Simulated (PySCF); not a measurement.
Gas-phase reaction: 6 GaF + O₂ = 2 GaF₃ + 2 Ga₂O

Energies from PySCF (xtb for GFN2), thermal terms from the rigid-rotor harmonic-oscillator model, ideal gas at 1 bar. † marks an energy on the PBE0/def2-TZVP geometry and frequencies; other levels use their own. MP2 and CCSD(T) freeze the core. Open shells (unrestricted): O₂ (multiplicity 3); the rest are closed-shell singlets. GFN2 has no spin-polarisation term. B3LYP is the form with VWN-RPA correlation. Ga: all electrons, no relativistic terms. MP2 isn't extrapolated to the basis-set limit; its ΔH°(298 K) is -671.2 kJ in def2-SVP and -683.8 kJ in def2-TZVPP. CCSD(T) isn't extrapolated to the basis-set limit; its ΔH°(298 K) is -590.8 kJ in def2-SVP and -610.0 kJ in def2-TZVPP. The harmonic model lacks anharmonicity and excited electronic states, which grow with temperature; levels with a mode under 35 cm⁻¹ are left out. Soft modes under 120 cm⁻¹ make the harmonic entropy rough for Ga₂O.

| level | ΔE electronic, kJ | ΔH°(298 K), kJ | ΔS°(298 K), J/K | ΔG°(1600 K), kJ |
|---|---|---|---|---|
| B3LYP/def2-TZVP† | -466 | -455 | -412 | 173 |
| BLYP/def2-TZVP† | -413 | -401 | -412 | 226 |
| CCSD(T)/def2-SVP† | -602 | -591 | -412 | 37 |
| GFN2-xTB | -344 | -337 | -407 | 275 |
| HF/def2-TZVP† | -506 | -494 | -412 | 133 |
| M06-2X/def2-TZVP† | -614 | -603 | -412 | 24 |
| MP2/def2-SVP† | -683 | -671 | -412 | -44 |
| PBE0/def2-QZVP† | -525 | -513 | -412 | 114 |
| PBE0/def2-TZVP | -522 | -511 | -412 | 116 |
| r2SCAN/def2-TZVP† | -564 | -552 | -412 | 75 |
| ωB97M-V/def2-TZVP† | -533 | -522 | -412 | 106 |
ΔH° is lowest at MP2/def2-SVP† and highest at GFN2-xTB. No reference value is set beside these.
